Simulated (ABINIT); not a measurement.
An input for ABINIT 10.8.3 (Diamond (Fd-3m, 2 atoms a cell)):

```
acell 3*1.0 Angstrom
rprim 
  -0.000000000000 1.783370000000 1.783370000000
  1.783370000000 -0.000000000000 1.783370000000
  1.783370000000 1.783370000000 0.000000000000
ntypat 1
znucl 6
natom 2
typat 1 1
xred 
  0.000000000000 0.000000000000 -0.000000000000
  0.250000000000 0.250000000000 0.250000000000
pp_dirpath "pseudos"
pseudos "C.upf"
ecut 37
ngkpt 6 6 6
nshiftk 1
shiftk 0 0 0
kptopt 1
chksymbreak 0
istwfk *1
occopt 1
irdwfk 1
optdriver 4
nband 56
gwcalctyp 27
ecutsigx 37
symsigma 0
nkptgw 16
kptgw 
  0.0000000000 0.0000000000 0.0000000000
  0.1666666667 0.0000000000 0.0000000000
  0.3333333333 0.0000000000 0.0000000000
  0.5000000000 0.0000000000 0.0000000000
  0.1666666667 0.1666666667 0.0000000000
  0.3333333333 0.1666666667 0.0000000000
  0.5000000000 0.1666666667 0.0000000000
  -0.3333333333 0.1666666667 0.0000000000
  -0.1666666667 0.1666666667 0.0000000000
  0.3333333333 0.3333333333 0.0000000000
  0.5000000000 0.3333333333 0.0000000000
  -0.3333333333 0.3333333333 0.0000000000
  0.5000000000 0.5000000000 0.0000000000
  0.5000000000 0.3333333333 0.1666666667
  -0.3333333333 0.3333333333 0.1666666667
  -0.3333333333 0.5000000000 0.1666666667
bdgw 
  1 14
  1 14
  1 14
  1 14
  1 14
  1 14
  1 14
  1 14
  1 14
  1 14
  1 14
  1 14
  1 14
  1 14
  1 14
  1 14
ecuteps 8
irdscr 1
irdqps 1
rhoqpmix 0.3
indata_prefix "in"
outdata_prefix "out"
tmpdata_prefix "tmp"
```

```sh
OMP_NUM_THREADS=1 mpirun -n 4 abinit run.abi > log
```

Estimate wall time and host memory on 4 MPI ranks of Arm Neoverse V2, shared host.

It took 29 s; on shared hardware allow 15 s to 59 s. Peak host memory was 0.85 GiB.

[Paths, hosts, dates, memory and timing lines, banners, echoed tables and standing remarks are left out of the program output.]

[Logs are printed without paths, hosts, clocks, repeated set-up lines and the standing remarks that a program may print on its own settings, such as how far it seeks lower states.]

[Runs of the session that timed out or met a known fault of the program may be left out.]

[Hosts, paths, dates, database ids (printed as entryN), source tags and the programs' standing remarks are cut or masked in the printed files.]

[G0W0 gaps are taken among the corrected bands and points alone; a level outside them can change the order at an edge.]

[Where the unnamed code stands beside ABINIT at settings called matched, ABINIT's density can come from a denser mesh and the files from another edition; pairs whose starting gaps differed by over 0.03 eV were left out, so agreement reads better than it is.]
